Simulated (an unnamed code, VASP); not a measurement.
# Co (Cobalt) in two plane-wave programs, part 2 of 2

Aim: how closely do two programs agree when they are given the same cell, functional and k mesh?  The cell comes out of the VASP series on this material, whose earlier steps may have relaxed, scaled or displaced it; both programs get it as it stands.

VASP 6.6.1 and the unnamed code.

So far: The starting structure; VASP: relaxation of cell and atoms, PBEsol with D3(BJ).

## (3) the unnamed code: relaxation of cell and atoms, PBEsol with D3(BJ)

Level of this step: the unnamed code beside VASP: Kohn-Sham DFT, plane waves, PBEsol with D3(BJ) (unnamed code).

The unnamed code runs on its default PAW (the set named soft_2) files.

The same cell, functional, mesh and smearing now go to the unnamed code, which takes its cutoff from its data sets.

File input.yaml:

```yaml
crystal:
  lattice:
    - [2.4326416544, 0.0, 0.0]
    - [-1.2163208272, 2.106729471, 0.0]
    - [0.0, 0.0, 3.9291268637]
  atoms:
    - { symbol: Co, position: [0.6666666667, 0.3333333333, 0.75], spin: 2.0 }
    - { symbol: Co, position: [0.3333333333, 0.6666666667, 0.25], spin: 2.0 }
hamiltonian:
  xc: pbesol
  pseudopotentials: { kind: paw }
  dispersion: d3bj
magnetization:
  spin_polarized: true
kpoints:
  mp_grid: { grid: [21, 21, 12] }
scf:
  occupations: { method: methfessel_paxton, width: 0.15 }
relax:
  f_tol: 0.01
  max_steps: 60
  cell: { stress_tol: 0.05 }
output:
  forces: true
  stress: true
```

Run with:

```sh
> dft run input.yaml --threads 4 --pin off --max-ram 9216MiB --backend cpu --events-out ev --progress --plain --runs-dir out
```

Numbers of over 12 decimals in the logs are rounded to 6 here.

The log of the run:

```text
Engine: dft, aarch64-unknown-linux-gnu
Pseudopotentials: kind: paw
Pseudopotential: Co, paw, valence charge 17, recommended cutoff 420 eV (normal), Co.paw
Functional definition: PBEsol
  exchange = pbesol_x
  correlation = pbesol_c
Crystal: 2 atoms, lattice volume = 20.136 Å³
Basis set: ecut = 420 eV, 391 PW (Γ), exchange–correlation on 36×36×54 points (8 copies of the dense FFT grid, shifted against one another)
Bands: 23, of which v1, the nominal top of the filled ones, is band 17 counted from 1 (16 counted from 0)
Symmetry: 24 space group operations
Space group: P63/mmc (ITA 194), of the structure as read, at distance tolerance 2.7e-5 Å
Magnetic group: BNS 194.263 (UNI 1493), of the structure as read, at distance tolerance 2.7e-5 Å
k-points: 336 of 5292
Non-local potential: Co, projectors of the file, l = 0: 3, l = 1: 2, l = 2: 3, l = 3: 1
PAW form: soft (Blöchl's): semilocal exchange-correlation on the pseudo side does not see the compensation charge
PAW frozen core: Co, regenerated for the run's functional, and the local potential with it (the file was generated under x = pbe(κ = 0.804, μ = 0.219515), c = pbe(β = 0.066725))
PAW one-centre angular grid: Co, 590 points (default); XC on 64 Gauss nodes
Initial density: superposition of atomic densities (chi_scale 0.1, normalization cell)
Starting moments: Σ|m| = 4 μB on 2 of 2 sites
Initial wavefunctions: pseudopotential atomic-orbital guess
Functional: x = pbesol(κ = 0.804, μ = 0.123457), c = pbesol(β = 0.046)
SCF iter   1: F=—  HF=-10186.340543 eV  |F-HF|=—  |Δ(HF+E_count)|=         —  Δρ=1.03e-1 (↑7.42e-2 ↓1.03e-1)  dr2=3.52e0  dr2_m=6.90e-2  M=3.494 μB ∫|m|=3.628 μB  β_m=0.30  ethr=3.10e-3  ⟨swp⟩=4.6  Hψ=55908  notcnv=0
Mixer restart at iter 1: flushing history
preconditioner: auto → none  [metal: Δε(μ)=0.002 eV  Ē_g=9.807 eV  σ=0.150 eV  W_gap=0.01  n_scr=2 (ndim 8)  ℏωp=35.1 eV  f_vac=0.000  D(μ)=1.49/eV (n_scr^D=22)  sad-step TF]
SCF iter   2: F=—  HF=-10185.190999 eV  |F-HF|=—  |Δ(HF+E_count)|=    1.15e0  Δρ=3.60e-2 (↑1.47e-2 ↓3.60e-2)  dr2=2.79e-1  dr2_m=5.32e-2  M=3.467 μB ∫|m|=3.642 μB  β_m=0.35  ethr=3.10e-3  ⟨swp⟩=2.7  Hψ=32418  notcnv=0  defer=881
SCF iter   3: F=—  HF=-10185.844698 eV  |F-HF|=—  |Δ(HF+E_count)|=         —  Δρ=1.87e-2 (↑1.20e-2 ↓1.87e-2)  dr2=2.07e-2  dr2_m=2.89e-2  M=3.251 μB ∫|m|=3.451 μB  β_m=0.35  ethr=8.19e-4  ⟨swp⟩=2.1  Hψ=20811  notcnv=0  defer=881
Mixer restart at iter 3: flushing history
SCF iter   4: F=—  HF=-10186.284652 eV  |F-HF|=—  |Δ(HF+E_count)|=   4.40e-1  Δρ=1.49e-2 (↑8.52e-3 ↓1.49e-2)  dr2=9.68e-3  dr2_m=2.12e-2  M=3.203 μB ∫|m|=3.421 μB  β_m=0.67  ethr=6.10e-5  ⟨swp⟩=2.2  Hψ=27958  notcnv=0  defer=881
SCF iter   5: F=—  HF=-10186.770609 eV  |F-HF|=—  |Δ(HF+E_count)|=   4.86e-1  Δρ=1.09e-2 (↑5.03e-3 ↓1.09e-2)  dr2=2.94e-2  dr2_m=2.74e-3  M=3.119 μB ∫|m|=3.372 μB  β_m=0.84  ethr=2.85e-5  ⟨swp⟩=2.0  Hψ=31242  notcnv=0  defer=831
SCF iter   6: F=—  HF=-10186.811704 eV  |F-HF|=—  |Δ(HF+E_count)|=   4.11e-2  Δρ=1.08e-2 (↑1.08e-2 ↓6.75e-3)  dr2=2.87e-2  dr2_m=8.63e-4  M=3.097 μB ∫|m|=3.357 μB  β_m=0.68  ethr=2.85e-5  ⟨swp⟩=2.0  Hψ=31720  notcnv=0  defer=570
SCF iter   7: F=—  HF=-10186.801339 eV  |F-HF|=—  |Δ(HF+E_count)|=   1.04e-2  Δρ=5.75e-4 (↑4.72e-4 ↓5.75e-4)  dr2=6.12e-6  dr2_m=4.90e-5  M=3.092 μB ∫|m|=3.354 μB  β_m=0.84  ethr=2.85e-5  ⟨swp⟩=2.6  Hψ=31154  notcnv=0  defer=786
SCF iter   8: F=—  HF=-10186.801317 eV  |F-HF|=—  |Δ(HF+E_count)|=   2.19e-5  Δρ=7.45e-4 (↑7.25e-4 ↓7.45e-4)  dr2=2.45e-4  dr2_m=1.06e-6  M=3.090 μB ∫|m|=3.353 μB  β_m=0.84  ethr=1.80e-8  ⟨swp⟩=2.9  Hψ=30750  notcnv=0  defer=783
SCF iter   9: F=—  HF=-10186.792552 eV  |F-HF|=—  |Δ(HF+E_count)|=         —  Δρ=1.41e-4 (↑1.13e-4 ↓1.41e-4)  dr2=3.20e-6  dr2_m=7.38e-7  M=3.089 μB ∫|m|=3.354 μB  β_m=0.84  ethr=1.80e-8  ⟨swp⟩=2.9  Hψ=29408  notcnv=0  defer=787
Mixer restart at iter 9: flushing history
iteration 9: the input's own smearing fills from here on; a Gaussian of 0.15 eV has filled iterations ahead of it
SCF iter  10: F=—  HF=-10186.792555 eV  |F-HF|=—  |Δ(HF+E_count)|=   2.78e-6  S|Δr|=    0.00e0  Δρ=1.71e-4 (↑1.71e-4 ↓1.68e-4)  dr2=1.18e-5  dr2_m=6.74e-8  M=3.089 μB ∫|m|=3.354 μB  β_m=0.84  ethr=9.40e-9  ⟨swp⟩=2.0  Hψ=26206  notcnv=0  defer=787
SCF iter  11: F=—  HF=-10186.792553 eV  |F-HF|=—  |Δ(HF+E_count)|=   1.78e-6  S|Δr|=    0.00e0  Δρ=1.04e-4 (↑9.54e-5 ↓1.04e-4)  dr2=4.06e-6  dr2_m=2.27e-8  M=3.089 μB ∫|m|=3.354 μB  β_m=0.65  ethr=9.40e-9  ⟨swp⟩=2.0  Hψ=26291  notcnv=0  defer=787
SCF iter  12: F=—  HF=-10186.792552 eV  |F-HF|=—  |Δ(HF+E_count)|=   8.00e-7  S|Δr|=    0.00e0  Δρ=3.81e-5 (↑2.87e-5 ↓3.81e-5)  dr2=4.46e-7  dr2_m=7.77e-9  M=3.089 μB ∫|m|=3.354 μB  β_m=0.74  ethr=9.40e-9  ⟨swp⟩=2.3  Hψ=19618  notcnv=0  defer=787
SCF iter  13: F=-10186.792552 eV  HF=-10186.792552 eV  |F-HF|=1.08e-8  |Δ(HF+E_count)|=   8.68e-8  S|Δr|=    0.00e0  Δρ=8.14e-6 (↑2.61e-6 ↓8.14e-6)  dr2=1.21e-8  dr2_m=1.62e-9  M=3.089 μB ∫|m|=3.354 μB  ethr=2.94e-10  ⟨swp⟩=2.7  Hψ=56761  notcnv=0
SCF 1 converged in 13 iterations: F = -10186.792552 eV  dr2 = 1.21e-8
  greatest PAW one-centre occupation: 1.001 electrons in one spin orbital (limit 2), on the Co atom at site 1 (counted from 0), in its partial waves of l = 1
relax step   1: F+E_penalty+E_count = -10186.79255214 eV  Δ(F+E_penalty+E_count) = +0.000e0 eV  max|allowed force component| = 1.388e-17 eV/Å  Δτ_max = 0.0000 Å  P = +1.066 GPa  Ω = 20.136 Å³  (13 SCF iters, dr2 threshold 1.00e-7 eV, accepted)
[...]
relax step   2: F+E_penalty+E_count = -10186.79269766 eV  Δ(F+E_penalty+E_count) = -1.455e-4 eV  max|allowed force component| = 3.701e-17 eV/Å  Δτ_max = 0.0000 Å  P = +0.520 GPa  Ω = 20.177 Å³  energy of the carried Pulay correction = -5.343e-5 eV  (5 SCF iters, dr2 threshold 2.00e-7 eV, accepted)
[...]
relax step   3: F+E_penalty+E_count = -10186.79270947 eV  Δ(F+E_penalty+E_count) = -1.181e-5 eV  max|allowed force component| = 1.619e-17 eV/Å  Δτ_max = 0.0000 Å  P = +0.003 GPa  Ω = 20.215 Å³  energy of the carried Pulay correction = -1.044e-4 eV  (5 SCF iters, dr2 threshold 2.00e-7 eV, accepted)
[...]
relax step   4: F+E_penalty+E_count = -10186.79281885 eV  Δ(F+E_penalty+E_count) = -1.094e-4 eV  max|allowed force component| = 2.776e-17 eV/Å  Δτ_max = 0.0000 Å  P = +0.014 GPa  Ω = 20.215 Å³  stress off target by 2.32e-2 GPa  SCF on the basis re-selected at this cell (its energy is not comparable with the rows above)  (6 SCF iters)
basis re-selected at this cell: Δ(F+E_penalty+E_count) = -1.094e-4 eV, ΔP = +0.011 GPa vs the last step (what re-selecting the basis moved, of the pressure what is left beyond the Pulay correction that the steps carried, after the strain that the cell walked since its last selection, with what the two solves' SCF thresholds leave and, on support functions, any second-order correction that the steps lacked; it is no m [...]
SCF converged after 6 iterations
Stability not checked: this state was not tested for a lower state beside it, because cold or Methfessel-Paxton smearing, or corrected tetrahedra, fill the levels in a way that the test cannot read (fill_not_monotonic; see scf.lower_state_search)
Magnetization: 3.0938 μB (18.5469 up, 15.4531 down)
Absolute magnetization: 3.3622 μB (∫|ρ↑−ρ↓|, with the PAW one-centre terms)
Spin contamination: 0.0430 ħ² per cell (⟨S²⟩ above its minimum at these occupations)
Per-site moments (μB) at R_I (Å): [(1.609099, 0.997498), (1.609099, 0.997498)]
Free energy (F): -10186.792819 eV
Harris-Foulkes:  -10186.792819 eV  (|F-HF|=0.00e0)
Internal energy: -10186.793483 eV  (E = F + TS)
E sigma→0 (E₀):  -10186.792985 eV
Entropy (-TS):   0.000664 eV (0.332 meV/atom)
Fermi energy:    20.142222 eV
--- Per-component energies (eV) ---
  E_band       = -438.300572
  E_kinetic    = 911.968839
  E_local      = -5460.516444  (includes V_loc(G=0)·N_el)
  E_nonlocal   = 910.993622
  E_hartree    = 2292.464211
  E_xc         = -317.108974
  E_vxc        = -411.173793  (∫ρ·V_xc dr)
  E_paw        = -2965.362396  (= ΣΔE_a)
  E_vpaw       = -974.501415  (= ΣTr[D̂ρ^β])
  E_aug_tail   = 0.000136  (compensation charges beyond the density's cutoff)
  E_ewald      = -5558.791954
  E_disp       = -0.817360  (pairwise vdW)
  E_core_change = 0.376838  (= ΣΔE_core)
  E_smearing   = 0.000664  (= −TS)
  E_closure    = 0.000000  (closes the sum)
  Σ components = -10186.792819   (vs F -10186.792819, Δ=0.00e0)
--- Forces (eV/Å), atoms counted from 1 ---
  atom   1  Co    -0.00000000    -0.00000000     0.00000000
  atom   2  Co    -0.00000000     0.00000000     0.00000000
  max |Σ_I F_I| component: 1.85e-17 eV/Å
--- Stress (GPa, compression-positive) ---
        0.009510       0.000000       0.000000
        0.000000       0.009510       0.000000
        0.000000       0.000000       0.023172
  P = ⅓ Tr σ = 0.0141 GPa (0.141 kbar)
--- Relaxed structure (3 steps of the walk, 3 accepted, 1 SCFs on fresh bases) ---
  F+E_penalty+E_count = -10186.79281885 eV   max|allowed force component| = 2.776e-17 eV/Å   (the final SCF, on the basis selected at the relaxed cell)
  cell:  # Å, volume = 20.2152 Å³
    - [2.435742, 0.0, 0.0]
    - [-1.217871, 2.109414, 0.0]
    - [0.0, 0.0, 3.934448]
  atoms:
    - { symbol: Co, position: [0.666667, 0.333333, 0.750000] }
    - { symbol: Co, position: [0.333333, 0.666667, 0.25] }
```

Elapsed: 15 s, on 4 threads of Arm Neoverse V2, shared host; peak memory 0.52 GiB; 54 s of CPU time.

## (4) Comparison

Known differences besides the PAW data sets themselves: both relaxations stop at a tolerance, which leaves soft axes loose, and VASP keeps its plane-wave basis; the data sets hold 34 valence electrons in the unnamed code (default PAW (the set named soft_2) files) and 18 in VASP; the cutoff is 420 eV in the unnamed code and 450 eV in VASP; the unnamed code makes its cores anew for this functional, VASP keeps those of its PBE data sets; the unnamed code adds a Pulay correction to the stress that steers its cell, VASP none; site moments are counted in spheres of each program's own size. Total energies have different zeros and are not compared.

The two programs side by side:

```
                                         quantity  unnamed  VASP  difference
                                      volume (Å³)   20.22  20.12     +0.46 %
edge a after relaxation, in the typed setting (Å)   2.436  2.432     +0.15 %
edge c after relaxation, in the typed setting (Å)   3.934  3.928     +0.16 %
                                total moment (μB)    3.09   3.08       +0.02
                               moment on Co1 (μB)    1.61   1.54       +0.07
                               moment on Co2 (μB)    1.61   1.54       +0.07
```

The walks stopped with 0.01 GPa left in the unnamed code and 0.03 GPa in VASP; each walk ends within a tolerance, so the volume difference is uncertain by about these residues over the bulk modulus, most in soft cells.

## (5) VASP: relaxation of cell and atoms, BLYP

The relaxed volume is the usual yardstick between codes: its relative difference is about their pressure difference at one cell divided by the bulk modulus. The cell compared in this pair holds 22.82 Å³, against 20.14 Å³ for the pair before.

File INCAR:

```
SYSTEM = Co
PREC = Accurate
ENCUT = 450
EDIFF = 1E-06
NELM = 100
ISMEAR = 1
SIGMA = 0.15
LREAL = .FALSE.
ALGO = Normal
GGA = B5
ALDAX = 1
AGGAX = 1
AGGAC = 1
ALDAC = 0
NBANDS = 19
ISPIN = 2
MAGMOM = 2 2
LASPH = .TRUE.
LMAXMIX = 4
LORBIT = 11
LWAVE = .FALSE.
LCHARG = .FALSE.
KPAR = 8
IBRION = 2
NSW = 50
ISIF = 3
EDIFFG = -0.006
```

File POSCAR:

```
Co
1.0
    2.5322273572      0.0000000000      0.0000000000
   -1.2661136786      2.1929732195      0.0000000000
    0.0000000000      0.0000000000      4.1101986604
Co
2
Direct
    0.6666666667      0.3333333333      0.7500000000
    0.3333333333      0.6666666667      0.2500000000
```

File KPOINTS:

```
Automatic mesh
0
Gamma
21 21 12
0 0 0
```

PAW data sets: Co (PBE family, release 64).

Run with:

```sh
> mpirun -np 8 vasp_std
```

The log of the run:

```text
[banner, memory and clock lines left out]
running    8 mpi-ranks, on    1 nodes
[...]
[... a notice as in an earlier step ...]

 [... a notice as in an earlier step ...]

 LDA part: xc-table for (Slater(with rela. corr.)+VWN5), standard interpolation
 POSCAR, INCAR and KPOINTS ok, starting setup
[...]
entering main loop
       N       E                     dE             d eps       ncg     rms          rms(c)
DAV:   1     0.801534236931E+02    0.80153E+02   -0.76138E+03 26592   0.116E+03
DAV:   2    -0.103043196745E+02   -0.90458E+02   -0.81865E+02 25809   0.208E+02
DAV:   3    -0.138794992259E+02   -0.35752E+01   -0.34455E+01 28508   0.523E+01
DAV:   4    -0.139366116173E+02   -0.57112E-01   -0.57075E-01 33203   0.563E+00
[...]
DAV:  10    -0.121237418074E+02    0.82466E-03   -0.42649E-04 33256   0.227E-01    0.889E-02
DAV:  11    -0.121237166860E+02    0.25121E-04   -0.48481E-05 33619   0.978E-02    0.302E-02
DAV:  12    -0.121237176779E+02   -0.99184E-06   -0.58945E-06 27762   0.258E-02
   1 F= -.12123718E+02 E0= -.12123538E+02  d E =-.121237E+02  mag=     3.2217
[... from here on, the cycles between the ionic steps are left out ...]
   2 F= -.12124137E+02 E0= -.12123956E+02  d E =-.419345E-03  mag=     3.1938
   3 F= -.12124703E+02 E0= -.12124522E+02  d E =-.985371E-03  mag=     3.2062
   4 F= -.12124704E+02 E0= -.12124524E+02  d E =-.986580E-03  mag=     3.2056
   5 F= -.12124812E+02 E0= -.12124643E+02  d E =-.107919E-03  mag=     3.2081
   6 F= -.12124807E+02 E0= -.12124645E+02  d E =-.102895E-03  mag=     3.2094
   7 F= -.12124815E+02 E0= -.12124650E+02  d E =-.110751E-03  mag=     3.2088
   8 F= -.12124815E+02 E0= -.12124648E+02  d E =-.110926E-03  mag=     3.2084
[...]
reached required accuracy - stopping structural energy minimisation
```

Parts of OUTCAR (step 5):

```text
  Total       -0.0028816     -0.0028816      0.0026499      0.0000000     -0.0000000      0.0000000
  in kB       -0.2038550     -0.2038550      0.1874649      0.0000000     -0.0000000      0.0000000
  external PRESSURE =      -0.0734150 kB  Pullay stress =       0.0000000 kB

 POSITION                                       TOTAL-FORCE (eV/Angst)
 -----------------------------------------------------------------------------------
      1.26525      0.73049      3.06291         0.000000     -0.000000      0.000000
     -0.00000      1.46099      1.02097        -0.000000      0.000000      0.000000
 -----------------------------------------------------------------------------------
    total drift:                                0.000000     -0.000000     -0.000000

  FREE ENERGIE OF THE ION-ELECTRON SYSTEM (eV)
  ---------------------------------------------------
  free  energy   TOTEN  =       -12.1248151838 eV

  energy  without entropy=      -12.1243137305  energy(sigma->0) =      -12.12464803

 magnetization (x)
# of ion       s       p       d       tot
------------------------------------------
    1       -0.014  -0.048   1.690   1.627
    2       -0.014  -0.048   1.690   1.627
--------------------------------------------------
tot         -0.029  -0.097   3.379   3.254

[... 2 parts as in an earlier step ...]

[... 2 further parts left out ...]
[key lines of the parts left out:]
E-fermi :  10.1188
```

## (6) the unnamed code: relaxation of cell and atoms, BLYP

The same cell, functional (in two slightly different forms), mesh and smearing now go to the unnamed code, which takes its cutoff from its data sets.

input.yaml, the sections that differ from step 3:

```yaml
crystal:
  lattice:
    - [2.5322273572, 0.0, 0.0]
    - [-1.2661136786, 2.1929732195, 0.0]
    - [0.0, 0.0, 4.1101986604]
  atoms:
    - { symbol: Co, position: [0.6666666667, 0.3333333333, 0.75], spin: 2.0 }
    - { symbol: Co, position: [0.3333333333, 0.6666666667, 0.25], spin: 2.0 }
hamiltonian:
  xc: blyp
  pseudopotentials: { kind: paw }
# magnetization, kpoints, scf, relax, output: as in step 3
```

Run with:

```sh
> dft run input.yaml --threads 4 --pin off --max-ram 9216MiB --backend cpu --events-out ev --progress --plain --runs-dir out
```

The log of the run:

```text
[...]
Crystal: 2 atoms, lattice volume = 22.824 Å³
Basis set: ecut = 420 eV, 451 PW (Γ), exchange–correlation on 36×36×60 points (8 copies of the dense FFT grid, shifted against one another)
Bands: 23, of which v1, the nominal top of the filled ones, is band 17 counted from 1 (16 counted from 0)
Symmetry: 24 space group operations
[...]
P = ⅓ Tr σ = 0.0060 GPa (0.060 kbar)
--- Relaxed structure (3 steps of the walk, 3 accepted, 1 SCFs on fresh bases) ---
[...]
cell:  # Å, volume = 22.6965 Å³
    - [2.532423, 0.0, 0]
    - [-1.266212, 2.193143, -2.303724610339132e-19]
    - [0, -4.317775394229451e-19, 4.086546]
  atoms:
    - { symbol: Co, position: [0.666667, 0.333333, 0.750000] }
    - { symbol: Co, position: [0.333333, 0.666667, 0.250000] }
[key lines of the parts left out:]
SCF converged after 6 iterations
Magnetization: 3.2401 μB (18.6200 up, 15.3800 down)
Free energy (F): -10268.519440 eV
Fermi energy:    18.130079 eV
```

Run time: 16 s. Hardware: 4 threads; peak memory 0.55 GiB.

## (7) Differences

What differs besides the data sets and the points named for the pairs above, as far as they apply: VASP's log shows a relativistic correction to its local exchange, the unnamed code's none. Total energies have different zeros and are not compared.

Both answers:

```
                                         quantity  unnamed  VASP  difference
                                      volume (Å³)   22.70  22.65     +0.22 %
edge a after relaxation, in the typed setting (Å)   2.532  2.530     +0.08 %
edge c after relaxation, in the typed setting (Å)   4.087  4.084     +0.06 %
                                total moment (μB)    3.24   3.21       +0.03
                               moment on Co1 (μB)    1.69   1.63       +0.06
                               moment on Co2 (μB)    1.69   1.63       +0.06
```

The walks stopped with 0.01 GPa left in the unnamed code and -0.01 GPa in VASP; each walk ends within a tolerance, so the volume difference is uncertain by about these residues over the bulk modulus, most in soft cells.

## (8) What came out

- difference in volume (relaxation of cell and atoms, PBEsol with D3(BJ)): 0.46 %
- difference in volume (relaxation of cell and atoms, BLYP): 0.22 %

**Reading.** The difference in volume is 0.46 % (relaxation of cell and atoms, PBEsol with D3(BJ)), within the 1.2 % picked in this series as the mark of a large difference, as far as the stopping tolerances let one tell. Differences of this kind measure data sets and numerical settings, not the functional's error against experiment.

[Lines on the potential files, build, host, timing and source positions are cut from VASP's logs without a mark.]

[Logs are printed without paths, hosts, clocks, repeated set-up lines and the standing remarks that a program may print on its own settings, such as how far it seeks lower states.]

[Hosts, paths, dates, database ids (printed as entryN), source tags and the programs' standing remarks are cut or masked in the printed files.]
